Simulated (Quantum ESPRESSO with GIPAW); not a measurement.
# Working through the 19F shielding tensor of K2LiScF6

A GIPAW calculation (PBEsol, plane-wave PAW, Quantum ESPRESSO with GIPAW in a patched development version; no macroscopic shape term) gives this shielding tensor, in ppm and Cartesian axes, for one F site of K2LiScF6 (atom 4; bound to ScLiK4; site symmetry 4mm):

```
    330.89        0.00        0.00
      0.00      102.38        0.00
      0.00        0.00      102.38
```

The cell is the Fm-3m form of a database entry, atoms relaxed, static and at 0 K.

**Task.** Find the isotropic shielding, the principal values, span and skew, and the reduced anisotropy and asymmetry.

1. The isotropic value is a third of the trace: (330.89 + 102.38 + 102.38) / 3 = 178.5 ppm.

2. Line positions depend to first order on the symmetric part alone, (σ + σᵀ)/2, which here differs from the tensor by rounding at most. Less the isotropic value it is

```
    152.34        0.00        0.00
      0.00      -76.17        0.00
      0.00        0.00      -76.17
```

3. For this traceless matrix D, let p = tr(D²)/6 = 5802 and q = det(D)/2 = 441928. With φ = arccos(q / p^(3/2)) / 3 = 0.00°, the eigenvalues are 2√p cos(φ + 120°·m): 152.3, -76.2 and -76.2. So σ11 = 102.4, σ22 = 102.4 and σ33 = 330.9 ppm.

4. Span Ω = σ33 − σ11 = 228.5 ppm. Skew κ = 3(σ_iso − σ22)/Ω = 1.00.

5. In the Haeberlen order, zz is the value farthest from σ_iso (330.9), yy the nearest (102.4). The reduced anisotropy is σ_zz − σ_iso = 152.3 ppm and η = (σ_yy − σ_xx)/(σ_zz − σ_iso) = 0.00. η = 0 and κ = ±1 follow from the axis through the site.

6. From the shielding alone, a static powder pattern of a rigid site is 228.5 ppm wide, with its peak 228.5 ppm from the most shielded edge; dipolar couplings among these abundant spins would blur it.

Measured cost of this study's runs, whether or not they are used above (PBEsol, K2LiScF6, 10 atoms), all on 4 MPI ranks of Arm Neoverse V2, shared host:

| program | run | k-mesh | cutoff | runs | wall time |
| --- | --- | --- | --- | --- | --- |
| Quantum ESPRESSO's pw.x | SCF | 3×3×3 | 60 Ry | 3 | 24 to 25 s each |
| Quantum ESPRESSO's pw.x | relaxation of atoms | 3×3×3 | 50 Ry | 1 | 58 s |
| Quantum ESPRESSO's gipaw.x | NMR shieldings | 3×3×3 | 60 Ry | 2 | 3.7 min each |
| Quantum ESPRESSO's pw.x | SCF | 4×4×4 | 60 Ry | 1 | 41 s |
| Quantum ESPRESSO's gipaw.x | NMR shieldings | 4×4×4 | 60 Ry | 1 | 7.3 min |
| Quantum ESPRESSO's pw.x | SCF (altered settings) | 3×3×3 | 60 Ry | 1 | 15 s |
| Quantum ESPRESSO's gipaw.x | NMR shieldings (altered settings) | 3×3×3 | 60 Ry | 1 | 3.8 min |

Each time is that of one step. Some steps read the files of earlier runs, which need not all be listed here.

[Banner, clock, file and message-heading lines were taken out of the pw.x and gipaw.x logs.]

[Logs are printed without paths, hosts, clocks, repeated set-up lines and the standing remarks that a program may print on its own settings, such as how far it seeks lower states.]

[Hosts, paths, dates, database ids (printed as entryN), source tags and the programs' standing remarks are cut or masked in the printed files.]

[This study's Quantum ESPRESSO runs used a patched development version (8.0dev).]
